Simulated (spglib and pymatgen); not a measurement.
BaHo$_{2}$S$_{4}$ in Pnma

Space group Pnma (No. 62); a = 12.274 Å, b = 4.028 Å, c = 14.477 Å, α = β = γ = 90.00°

```
atom  site  symmetry       x       y       z
----  ----  --------  ------  ------  ------
Ba      4c       .m.  0.2430  0.7500  0.3386
Ho      4c       .m.  0.0675  0.7500  0.1087
Ho      4c       .m.  0.4220  0.2500  0.1019
S       4c       .m.  0.2079  0.2500  0.1612
S       4c       .m.  0.1231  0.2500  0.4775
S       4c       .m.  0.0217  0.2500  0.7170
S       4c       .m.  0.4199  0.2500  0.4234
```

Q: How many optical modes are there at Γ, of which symmetry, and which show in IR and Raman spectra?

A: Point group mmm, 28 atoms in the primitive cell, 84 modes. Γ = 14Ag + 7B1g + 14B2g + 7B3g + 7Au + 14B1u + 7B2u + 14B3u. Acoustic: B1u + B2u + B3u. IR active: 13B1u + 6B2u + 13B3u. Raman active: 14Ag + 7B1g + 14B2g + 7B3g. Silent: 7Au. (Labels as in phonopy's character tables, standard setting.)

Q: Which tensor components does the point group allow?

A: 
```
Item                                                                                   Result
------------------------  -------------------------------------------------------------------
Point group                                                                               mmm
Centre of inversion                                                                       yes
Chiral (Sohncke) group                                                                     no
Spontaneous polarisation                                                            forbidden
Dielectric tensor                                       3 independent; non-zero ε11, ε22, ε33
Piezoelectric tensor                                                                 all zero
Elastic tensor            9 independent; non-zero C11, C12, C13, C22, C23, C33, C44, C55, C66
```

(Cartesian frame: a along x, b in the xy plane; Voigt indices.)

The structure is the DFT-relaxed one (GGA, GGA+U or r2SCAN) of Materials Project entry mp-1193583. (spglib and pymatgen; tolerance 0.01 Å.)
